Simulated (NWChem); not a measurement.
Species: C3H7B; SMILES C=CBC

```xyz
11

B     -0.7310     0.6364    -0.0566
H     -1.8345     1.1106    -0.1213
C      0.4787     1.6390    -0.0235
H      1.4806     1.2000     0.0347
H      0.3582     2.3273     0.8269
H      0.4409     2.2862    -0.9129
C     -0.6104    -0.9122    -0.0116
C      0.5611    -1.5704     0.0587
H     -1.5161    -1.5220    -0.0381
H      0.6272    -2.6575     0.0890
H      1.5123    -1.0424     0.0888
```
Atoms are numbered in this order, from 1.

Results from NWChem. Pople sets run with spherical d functions. All runs use the structure optimised with B3LYP/6-31G* (spherical d). B3LYP is NWChem's, with the RPA form of VWN correlation. Vzz is the largest principal value of the second derivative of the potential at the nucleus (NWChem prints the opposite sign); η is the asymmetry. Non-relativistic.

```tsv
level	Vzz B1 (a.u.)	η B1
CAM-B3LYP/def2-TZVP	?	0.04
CAM-B3LYP/6-31G*	0.529	0.01
B3LYP/cc-pVTZ	0.578	0.03
B3LYP/def2-SVP	0.519	0.06
```

Fill in the missing entries.


- CAM-B3LYP/def2-TZVP, Vzz B1 (a.u.): 0.593
